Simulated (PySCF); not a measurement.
Gas-phase reaction: SiF4 + 3 Si + 2 H2 → 4 SiHF

Method: PySCF energies (xtb for GFN2) plus ideal-gas RRHO corrections (1 bar). † marks an energy on the PBE0/def2-TZVP geometry and frequencies; other levels use their own. MP2 and CCSD(T) freeze the core. 6-31G* has spherical d functions here. Open shells (unrestricted): Si (multiplicity 3, electronic degeneracy 9); the rest are closed-shell singlets. GFN2 has no spin-polarisation term. Spin-orbit splitting is ignored; it lowers the true energy and changes the entropy of Si. B3LYP is the form with VWN-RPA correlation. SiHF: computed as isolated molecules; such fragments, hydroxides, amides, oligomers or adducts are transient or little studied in the gas. MP2 isn't extrapolated to the basis-set limit; its ΔH°(298 K) is -281.3 kJ in def2-SVP and -310.8 kJ in def2-TZVPP. CCSD(T) isn't extrapolated to the basis-set limit; its ΔH°(298 K) is -313.3 kJ in def2-SVP and -334.1 kJ in def2-TZVPP. The harmonic model lacks anharmonicity and excited electronic states, which grow with temperature; levels with a mode under 35 cm⁻¹ are left out.

```tsv
level	ΔE electronic, kJ	ΔH°(298 K), kJ	ΔS°(298 K), J/K	ΔG°(1400 K), kJ
B3LYP/def2-TZVP†	-383	-391	-94	-227
CCSD(T)/def2-SVP†	-305	-313	-94	-149
CCSD(T)/def2-TZVPP†	-326	-334	-94	-170
GFN2-xTB	-821	-821	-107	-640
HF/6-31G*	-79	-83	-94	83
MP2/def2-TZVPP†	-303	-311	-94	-146
PBE0/def2-TZVP	-346	-354	-94	-189
r2SCAN/def2-TZVP†	-312	-320	-94	-156
ωB97M-V/def2-TZVP†	-418	-426	-94	-261
ωB97X-V/def2-TZVP†	-399	-408	-94	-243
```
ΔH° is lowest at GFN2-xTB and highest at HF/6-31G*. No reference value is set beside these.
